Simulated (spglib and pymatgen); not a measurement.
Space group I4/mmm (No. 139); a = b = 3.577 Å, c = 13.249 Å, α = β = γ = 90.00°

```
atom  site  symmetry       x       y       z
----  ----  --------  ------  ------  ------
Er      4e       4mm  0.0000  0.0000  0.3394
Mg      2a     4/mmm  0.0000  0.0000  0.0000
```

How many optical modes are there at Γ, of which symmetry, and which show in IR and Raman spectra?

Point group 4/mmm, 3 atoms in the primitive cell, 9 modes. Γ = A1g + Eg + 2A2u + 2Eu. Acoustic: A2u + Eu. IR active: A2u + Eu. Raman active: A1g + Eg. Silent: none. (Labels as in phonopy's character tables, standard setting.)

Which tensor components does the point group allow?


| Quantity | Result |
|---|---|
| Point group | 4/mmm |
| Centre of inversion | yes |
| Chiral (Sohncke) group | no |
| Spontaneous polarisation | forbidden |
| Dielectric tensor | 2 independent; non-zero ε11, ε22, ε33 |
| Piezoelectric tensor | all zero |
| Elastic tensor | 6 independent; non-zero C11, C12, C13, C22, C23, C33, C44, C55, C66 |

(Cartesian frame: a along x, b in the xy plane; Voigt indices.)

Structure: Materials Project mp-13497, relaxed with DFT. (spglib and pymatgen; tolerance 0.01 Å.)
